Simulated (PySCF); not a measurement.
Gas-phase reaction: (CH3)2NH + CH4 ⇌ (CH3)3N + H2

Energies from PySCF (xtb for GFN2), thermal terms from the rigid-rotor harmonic-oscillator model, ideal gas at 1 bar. † marks an energy on the PBE0/def2-TZVP geometry and frequencies; other levels use their own. 6-31G* has spherical d functions here. All species are closed-shell singlets. B3LYP is the form with VWN-RPA correlation.

PBE0/def2-SVP† gives ΔH°(298 K) = 68 kJ.

### Question
What do PBE/def2-SVP, B3LYP/6-31G*, GFN2-xTB give?

### Answer
PBE/def2-SVP: 62 kJ; B3LYP/6-31G*: 65 kJ; GFN2-xTB: 36 kJ. For scale, ΔH°(298 K) is 68 kJ at this level, 65 kJ at ωB97M-V/def2-TZVP†, and runs from 36 to 86 kJ over the 19 levels computed.
